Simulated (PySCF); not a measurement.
Gas-phase reaction: GaCl2NH2 + 2 H → GaH + NH3 + Cl2

Method: PySCF energies (xtb for GFN2) plus ideal-gas RRHO corrections (1 bar). † marks an energy on the PBE0/def2-TZVP geometry and frequencies; other levels use their own. CCSD(T) freezes the core. 6-31G* has spherical d functions here. Open shells (unrestricted): H (multiplicity 2); the rest are closed-shell singlets. GFN2 has no spin-polarisation term. B3LYP is the form with VWN-RPA correlation. Ga: all electrons, no relativistic terms. GaCl2NH2, GaH: computed as isolated molecules; such fragments, hydroxides, amides, oligomers or adducts are transient or little studied in the gas. CCSD(T) isn't extrapolated to the basis-set limit; its ΔH°(298 K) is 131.1 kJ in def2-SVP and 96.2 kJ in def2-TZVPP. The harmonic model lacks anharmonicity and excited electronic states, which grow with temperature; levels with a mode under 35 cm⁻¹ are left out. Soft modes under 120 cm⁻¹ make the harmonic entropy rough for GaCl2NH2. Warning, point group unlike the PBE0 one: GaCl2NH2 (B3LYP/6-31G*, GFN2-xTB).

ΔH° and ΔS° at 298 K: B3LYP/6-31G* 47 kJ, 43 J/K; BLYP/def2-TZVP† 11 kJ, 37 J/K; CCSD(T)/def2-TZVPP† 96 kJ, 37 J/K; GFN2-xTB -52 kJ, 37 J/K.

Question: With the heat capacities included, give log10 K (1 bar) at 500, 800, 1200, 1800, 2000 K from B3LYP/6-31G*, BLYP/def2-TZVP†, CCSD(T)/def2-TZVPP†, GFN2-xTB.

Answer: 
```json
[
 {"T (K)": "500", "B3LYP/6-31G*": "-2.9", "BLYP/def2-TZVP†": "0.5", "CCSD(T)/def2-TZVPP†": "-8.3", "GFN2-xTB": "7.1"},
 {"T (K)": "800", "B3LYP/6-31G*": "-1.5", "BLYP/def2-TZVP†": "0.5", "CCSD(T)/def2-TZVPP†": "-5.0", "GFN2-xTB": "4.7"},
 {"T (K)": "1200", "B3LYP/6-31G*": "-0.9", "BLYP/def2-TZVP†": "0.3", "CCSD(T)/def2-TZVPP†": "-3.4", "GFN2-xTB": "3.1"},
 {"T (K)": "1800", "B3LYP/6-31G*": "-0.8", "BLYP/def2-TZVP†": "-0.1", "CCSD(T)/def2-TZVPP†": "-2.5", "GFN2-xTB": "1.8"},
 {"T (K)": "2000", "B3LYP/6-31G*": "-0.8", "BLYP/def2-TZVP†": "-0.2", "CCSD(T)/def2-TZVPP†": "-2.4", "GFN2-xTB": "1.5"}
]
```
